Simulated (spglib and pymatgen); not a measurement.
YNi$_{5}$ in P6/mmm

Space group P6/mmm (No. 191); a = b = 4.8429 Å, c = 3.9063 Å, α = β = 90.00°, γ = 120.00°

```csv
atom,site,symmetry,x,y,z
Y,1a,6/mmm,0.0000,0.0000,0.0000
Ni,3g,mmm,0.5000,0.5000,0.5000
Ni,2c,-6m2,0.3333,0.6667,0.0000
```

Task: Do the factor-group analysis of the Γ-point phonons.

Result: Point group 6/mmm, 6 atoms in the primitive cell, 18 modes. Γ = B1g + E2g + 3A2u + B1u + B2u + 4E1u + E2u. Acoustic: A2u + E1u. IR active: 2A2u + 3E1u. Raman active: E2g. Silent: B1g + B1u + B2u + E2u. (Labels as in phonopy's character tables, standard setting.)

Task: State what symmetry allows for the dielectric, piezoelectric and elastic tensors.

Result: 
```
Property                                                                                Value
------------------------  -------------------------------------------------------------------
Point group                                                                             6/mmm
Centre of inversion                                                                       yes
Chiral (Sohncke) group                                                                     no
Spontaneous polarisation                                                            forbidden
Dielectric tensor                                       2 independent; non-zero ε11, ε22, ε33
Piezoelectric tensor                                                                 all zero
Elastic tensor            5 independent; non-zero C11, C12, C13, C22, C23, C33, C44, C55, C66
```

(Cartesian frame: a along x, b in the xy plane; Voigt indices.)

Coordinates from mp-2152 of the Materials Project (computed, not measured). Analysis: spglib and pymatgen, 0.01 Å.
